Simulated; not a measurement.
Species: SiCl$_{3}$, net charge -1, singlet state. It need not be the lowest isomer of its formula. Whether it binds its extra electron was not tested at this geometry. 
Coordinates optimised at B3LYP-D3(BJ)/def2-TZVP:
```xyz
4

Si    -0.0410    -0.0297     0.8560
Cl    -0.0354     1.9437    -0.1700
Cl     1.7099    -0.9220    -0.1858
Cl    -1.6407    -0.9973    -0.3490
```
Charge -1, spin multiplicity 1.

Parts of the frozen-core correlation energy in STO-3G (hartree). Frozen orbitals: 20; correlated occupied orbitals by spin: 13 and 13; virtual: 3 and 3. No spin-orbit coupling. Non-relativistic.

| term | value |
|---|---|
| reference (HF) | -1649.46740 |
| MP2 opposite-spin | [?] |
| MP2 same-spin | [?] |
| CCSD correlation | [?] |
| (T) | -0.00109 |
| FCI minus CCSD(T) | -0.00018 |
| T1 diagnostic | 0.007 |
| largest doubles amplitude | 0.071 |

Question: Some entries are withheld; supply them.

Answer: 
- MP2 opposite-spin, value: -0.03135
- MP2 same-spin, value: -0.00329
- CCSD correlation, value: -0.04554
